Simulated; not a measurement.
A set of cells, compared by their band gap.

Cell A: Si (diamond, Fd-3m), 64 atoms in the cell, the relaxed perfect crystal repeated, atoms not moved again, k-point mesh 2×2×2 on the run's own vectors.

Cell B: a supercell of 64 sites of Si (diamond, Fd-3m) with two empty Si sites amid 4 Si; two times Si off the lattice sites (4 Si at 2.25–2.51 Å); the closest two of these centres are 1.2 Å apart, the farthest 2.4 Å; spin state with PBE: run without spin, k-point mesh 2×2×2.
```
CELL_PARAMETERS angstrom
     10.93998     0.00000     0.00000
      0.00000    10.93998     0.00000
      0.00000     0.00000    10.93998
ATOMIC_POSITIONS crystal
  Si 0.99987 0.99850 0.00013
  Si 0.87178 0.62425 0.12822
  Si 0.00175 0.74931 0.24848
  Si 0.88072 0.87086 0.87331
  Si 0.24526 0.00320 0.24292
  Si 0.13872 0.61676 0.86128
  Si 0.25346 0.74554 0.99333
  Si 0.12669 0.87086 0.11928
  Si 0.00061 0.99870 0.50004
  Si 0.87464 0.62533 0.62395
  Si 0.00667 0.74554 0.74654
  Si 0.87913 0.87772 0.37185
  Si 0.25045 0.99854 0.74955
  Si 0.12651 0.62501 0.37540
  Si 0.25953 0.75270 0.48991
  Si 0.13107 0.87199 0.62185
  Si 0.00322 0.50075 0.99678
  Si 0.87513 0.12650 0.12487
  Si 0.99428 0.25414 0.25169
  Si 0.87325 0.37569 0.87652
  Si 0.25040 0.49999 0.25151
  Si 0.12457 0.12295 0.87543
  Si 0.24685 0.24728 0.00413
  Si 0.12348 0.37569 0.12675
  Si 0.00036 0.49967 0.50105
  Si 0.87439 0.12630 0.62496
  Si 0.99587 0.24728 0.75315
  Si 0.86833 0.37946 0.37846
  Si 0.26417 0.47223 0.73583
  Si 0.11792 0.12180 0.37026
  Si 0.24099 0.23945 0.49783
  Si 0.11826 0.36461 0.62361
  Si 0.49996 0.99870 0.99939
  Si 0.37605 0.62533 0.12536
  Si 0.49861 0.76039 0.24326
  Si 0.37815 0.87199 0.86893
  Si 0.75043 0.00205 0.24957
  Si 0.62460 0.62501 0.87349
  Si 0.75152 0.74931 0.99825
  Si 0.62815 0.87772 0.12087
  Si 0.50050 0.00103 0.49950
  Si 0.44909 0.66401 0.55091
  Si 0.51009 0.75270 0.74047
  Si 0.37283 0.88555 0.36599
  Si 0.75708 0.00320 0.75474
  Si 0.61083 0.65277 0.38917
  Si 0.75674 0.76039 0.50139
  Si 0.63401 0.88555 0.62717
  Si 0.49895 0.49967 0.99964
  Si 0.37504 0.12630 0.12561
  Si 0.49685 0.25301 0.25607
  Si 0.37639 0.36461 0.88174
  Si 0.73628 0.50824 0.26372
  Si 0.62974 0.12180 0.88208
  Si 0.74831 0.25414 0.00572
  Si 0.62154 0.37946 0.13167
  Si 0.42591 0.46099 0.57409
  Si 0.37450 0.12397 0.62550
  Si 0.50217 0.23945 0.75901
  Si 0.36491 0.37230 0.38453
  Si 0.74849 0.49999 0.74960
  Si 0.62455 0.12646 0.37545
  Si 0.74393 0.25301 0.50315
  Si 0.61547 0.37230 0.63509
```

Computed with an electronic-structure code (plane waves, PAW), the program's default PAW set, cutoff 420 eV, 500 eV for r2SCAN. The structures are at rest with PBE, within the held lattices; other levels are single points on them. Neutral cells; Fermi-Dirac smearing of at most 0.05 eV in the solids, energies taken to zero width. The lattices are those relaxed with PBE, so at other levels the solids can be strained, which adds to the spread. Larger cells are relaxed from a start prepared with the learned potential CHGNet till forces fall under 0.03 eV/Å, which some starts already meet. No structure search was made; lower ones may exist. Values are for these cell sizes. A dispersion term ran beside these levels; it doesn't touch the electrons. Gaps are highest filled to lowest empty Kohn-Sham level on the run's k-point mesh, states of defects and surfaces included; edges off the mesh make the true gap smaller, and under 0.08 eV counts as none; a gap is called direct where the least direct separation is within 0.02 eV of it.

Problem. Predict the band gap (eV) of each cell with r2SCAN.

Solution. 
```csv
system,r2SCAN
A,0.83
B,0.55
```

With r2SCAN the value of A exceeds that of B by 0.28 eV.

Problem. Does the picture change with the functional?

Solution. 
| system | HSE06 |
|---|---|
| A | 1.21 |
| B | 0.92 |

With HSE06 the value of A exceeds that of B by 0.29 eV.

The program is a quantum-chemistry and plane-wave code.
